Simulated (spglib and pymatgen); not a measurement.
Space group Fm-3m (No. 225); a = 7.966 Å, b = 7.966 Å, c = 7.966 Å, α = 90.00°, β = 90.00°, γ = 90.00°

```json
[
 {"atom": "Na", "site": "4b", "symmetry": "m-3m", "x": "0.5000", "y": "0.5000", "z": "0.5000"},
 {"atom": "As", "site": "4a", "symmetry": "m-3m", "x": "0.0000", "y": "0.0000", "z": "0.0000"},
 {"atom": "F", "site": "24e", "symmetry": "4m.m", "x": "0.0000", "y": "0.0000", "z": "0.2184"}
]
```

Problem. Do the factor-group analysis of the Γ-point phonons.

Solution. Point group m-3m, 8 atoms in the primitive cell, 24 modes. Γ = A1g + Eg + T1g + T2g + 4T1u + T2u. Acoustic: T1u. IR active: 3T1u. Raman active: A1g + Eg + T2g. Silent: T1g + T2u. (Labels as in phonopy's character tables, standard setting.)

Coordinates from mp-1087215 of the Materials Project (computed, not measured). By spglib and pymatgen, symprec 0.01 Å.
